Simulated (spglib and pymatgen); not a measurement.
The cell below is in an arbitrary setting: basis, origin, orientation and order of atoms are not standard.

```
Rb2Mn3Se4
1.0
  -11.75946     0.93443     1.19308
   16.65659    -5.23202    -8.47456
   -5.31422    -1.85257     7.98738
Mn Rb Se
6 4 8
Direct
  0.99775   0.67056   0.29880
  0.72494   0.67056   0.29880
  0.45213   0.67056   0.29880
  0.72494   0.17056   0.79880
  0.45213   0.17056   0.79880
  0.99775   0.17056   0.79880
  0.83997   0.15684   0.28508
  0.60991   0.68428   0.81252
  0.36741   0.18428   0.31252
  0.08247   0.65684   0.78508
  0.02318   0.49708   0.91620
  0.42670   0.34404   0.18140
  0.28886   0.99708   0.41620
  0.87062   0.28796   0.12532
  0.57926   0.55316   0.97228
  0.84494   0.05316   0.47228
  0.16102   0.84404   0.68140
  0.60494   0.78796   0.62532
```

Task: Determine the space group and list the independent atoms.

Result: Orthorhombic, point group mmm, Pearson symbol oI36; the primitive cell holds 18 atoms. Sites, in one of the equivalent choices of origin:

Space group Ibam (No. 72); a = 6.2046 Å, b = 11.8567 Å, c = 14.2410 Å, α = β = γ = 90.00°

```tsv
atom	site	symmetry	x	y	z
Rb	8j	..m	0.2637	0.3788	0.0000
Mn	8g	.2.	0.0000	0.2272	0.2500
Mn	4b	222	0.0000	0.5000	0.2500
Se	16k	1	0.2780	0.1328	0.1454
```

Coordinates from mp-4052 of the Materials Project (computed, not measured). Worked out with spglib and pymatgen to 0.01 Å.
